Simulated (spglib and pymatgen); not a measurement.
Total pair distribution g(r) of the ideal crystal, all pairs weighted alike, broadened by a Gaussian of σ = 0.08 Å:

| r (Å) | g(r) |
|---|---|
| 2.2 | 0.00 |
| 2.3 | 0.01 |
| 2.4 | 0.32 |
| 2.5 | 1.65 |
| 2.6 | 2.10 |
| 2.7 | 0.98 |
| 2.8 | 0.76 |
| 2.9 | 0.93 |
| 3.0 | 2.64 |
| 3.1 | 3.89 |
| 3.2 | 3.82 |
| 3.3 | 1.65 |
| 3.4 | 0.20 |
| 3.5 | 0.15 |
| 3.6 | 0.54 |
| 3.7 | 0.80 |
| 3.8 | 0.86 |
| 3.9 | 0.52 |
| 4.0 | 0.10 |
| 4.1 | 0.02 |
| 4.2 | 0.29 |
| 4.3 | 1.38 |
| 4.4 | 2.22 |
| 4.5 | 1.27 |
| 4.6 | 0.24 |
| 4.7 | 0.04 |
| 4.8 | 0.28 |
| 4.9 | 0.74 |
| 5.0 | 0.85 |
| 5.1 | 1.06 |
| 5.2 | 1.03 |
| 5.3 | 1.14 |
| 5.4 | 1.91 |
| 5.5 | 2.17 |
| 5.6 | 2.06 |
| 5.7 | 1.83 |
| 5.8 | 0.95 |
| 5.9 | 0.24 |
| 6.0 | 0.13 |

Task: Which structure gives this pair distribution?
(A) GdGePt, Pnma (No. 62), a = 7.1122 Å, b = 4.3893 Å, c = 7.6050 Å, α = β = γ = 90.00°
(B) Dy(GePt)2, P4/nmm, origin choice 1 (No. 129), a = b = 4.2454 Å, c = 10.1804 Å, α = β = γ = 90.00°
(C) GeTePt, P2₁3 (No. 198), a = b = c = 6.2943 Å, α = β = γ = 90.00°
(D) GdInPt4, F-43m (No. 216), a = b = c = 7.6126 Å, α = β = γ = 90.00°

Result: A, GdGePt, Pnma (No. 62), a = 7.1122 Å, b = 4.3893 Å, c = 7.6050 Å, α = β = γ = 90.00°

Other candidates: Dy(GePt)2, DFT-relaxed, Materials Project mp-1079316; GeTePt, DFT-relaxed, Materials Project mp-1224373; GdInPt4, DFT-relaxed, Materials Project mp-1072097.

Structure: Materials Project mp-1103746, relaxed with DFT. Worked out with spglib and pymatgen to 0.01 Å.
